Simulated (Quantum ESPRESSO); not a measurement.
Quantum ESPRESSO run on CoAl (P1, 2 atoms in the cell): self-consistent single point.

Method: optB86b-vdW, PSlibrary ultrasoft (PBE) pseudopotentials (plane waves; Quantum ESPRESSO 7.5).

```xyz
2
Lattice="2.8600 0.0000 0.0000 0.0000 2.8600 0.0000 0.0000 0.0000 2.8600" Properties=species:S:1:pos:R:3 pbc="T T T"
Al     1.4466     1.3920     1.4284
Co    -0.0166     0.0380     0.0016
```

Reference input (self-consistent single point, DFT, PBE, plane waves, PSlibrary ultrasoft (PBE) pseudopotentials): ecutwfc = 50 Ry; ecutrho = 300 Ry; occupations = smearing; smearing = gaussian; degauss = 0.019992 Ry; potentials = {Al: Al.pbe-n-rrkjus_psl.1.0.0.UPF, Co: Co.pbe-n-rrkjus_psl.1.0.0.UPF}; K_POINTS = automatic 12 12 12 0 0 0; conv_thr = 1e-10 Ry. This run's input differs from it in these lines:

```diff
@@ -16,2 +16,3 @@
   degauss = 0.019992
+  input_dft = 'vdw-df-ob86'
 /
```

Output (repeated stretches shortened):

```
     Self-consistent Calculation

     iteration #  1     ecut=    50.00 Ry     beta= 0.70

     total energy              =     -81.15306765 Ry
     estimated scf accuracy    <       0.13052250 Ry

     iteration #  2     ecut=    50.00 Ry     beta= 0.70

     total energy              =     -81.04031855 Ry
     estimated scf accuracy    <       1.84499616 Ry

     iteration #  3     ecut=    50.00 Ry     beta= 0.70

     total energy              =     -81.23689488 Ry
     estimated scf accuracy    <       0.00143894 Ry

   [... 7 blocks of this kind left out ...]

     iteration # 11     ecut=    50.00 Ry     beta= 0.70

     total energy              =     -81.23852979 Ry
     estimated scf accuracy    <          1.1E-09 Ry

     iteration # 12     ecut=    50.00 Ry     beta= 0.70
     End of self-consistent calculation

     Number of k-points >= 100: set verbosity='high' to print the bands.

     the Fermi energy is    11.9820 ev

!    total energy              =     -81.23852979 Ry
     estimated scf accuracy    <          5.1E-12 Ry
     smearing contrib. (-TS)   =      -0.00240100 Ry
     internal energy E=F+TS    =     -81.23612879 Ry

     convergence has been achieved in  12 iterations

     Forces acting on atoms (cartesian axes, Ry/au):

     atom    1 type  1   force =    -0.00921961    0.02074904    0.00090649
     atom    2 type  2   force =     0.00921961   -0.02074904   -0.00090649

     Total force =     0.032136     Total SCF correction =     0.000000

          total   stress  (Ry/bohr**3)                   (kbar)     P=      -38.69
  -0.00025851  -0.00002878  -0.00000126          -38.03       -4.23       -0.18
  -0.00002878  -0.00027623   0.00000283           -4.23      -40.63        0.42
  -0.00000126   0.00000283  -0.00025420           -0.18        0.42      -37.39

   JOB DONE.
```

The run converged in 12 iterations. Against the reference run the pressure goes from -1.38 to -3.87 GPa and the largest force goes from 0.598 to 0.584 eV/Å.

The starting cell has typed, rounded lattice constants, without a prior relaxation at this level. Its atoms were displaced at random from the sites of space group no. 221. Spin polarisation is off. With a pressure of about -4 GPa the cell is away from its equilibrium volume at this level.

Cost on one core of a shared machine: roughly 6 min.
